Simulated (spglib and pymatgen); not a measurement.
Sm$_{2}$TiMnO$_{6}$ structure problem

```cif
data_Mn2O12Sm4Ti2
_chemical_formula_sum 'Sm4 Ti2 Mn2 O12'
_space_group_name_H-M_alt 'P21/c'
_space_group_IT_number 14
_space_group_name_Hall '-P 2ybc'
_cell_length_a 5.46904
_cell_length_b 5.78272
_cell_length_c 9.58039
_cell_angle_alpha 90.000
_cell_angle_beta 124.515
_cell_angle_gamma 90.000
loop_
_space_group_symop_operation_xyz
  'x, y, z'
  '-x, -y, -z'
  '-x, y+1/2, -z+1/2'
  'x, -y+1/2, z+1/2'
loop_
_atom_site_label
_atom_site_type_symbol
_atom_site_symmetry_multiplicity
_atom_site_Wyckoff_symbol
_atom_site_fract_x
_atom_site_fract_y
_atom_site_fract_z
_atom_site_occupancy
Sm1 Sm 4 e 0.27018 0.06479 0.25207 1
Ti1 Ti 2 c 0.00000 0.00000 0.50000 1
Mn1 Mn 2 b 0.50000 0.50000 0.50000 1
O1 O 4 e 0.12427 0.45640 0.23739 1
O2 O 4 e 0.34682 0.31583 0.05405 1
O3 O 4 e 0.24383 0.78914 0.06322 1
```

### Question
With the formal charges Sm +3, Ti +4, Mn +2, O -2, give the electrostatic site potentials and the Ewald energy per formula unit.

### Answer
Ewald energy -337.29 eV per Sm2TiMnO6 (-32543 kJ/mol). Potentials: Sm (4e) -29.22 V, Ti (2c) -43.91 V, Mn (2b) -25.48 V, O (4e at 0.124, 0.456, 0.237) 22.92 V, O (4e at 0.347, 0.316, 0.054) 22.79 V, O (4e at 0.244, 0.789, 0.063) 22.46 V (zero of potential: the cell average). This is the point-charge term alone, without repulsion, polarisation or covalency.

Coordinates from mp-18794 of the Materials Project (computed, not measured). Analysis: spglib and pymatgen, 0.01 Å.
